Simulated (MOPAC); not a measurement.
MOPAC input (PM7):

```
PM7 FORCE THERMO(298,298) PRECISE LET UHF MS=0.5 GEO-OK AUX(PRECISION=9) THREADS=1
FSi

Si    0.00000000 1    0.00000000 1   -0.61176409 1
F     0.00000000 1    0.00000000 1    0.96368750 1
```

**Question.** Which zero-point energy does it print?

**Answer.** 1.23 kcal/mol, from the harmonic wavenumbers of PM7.
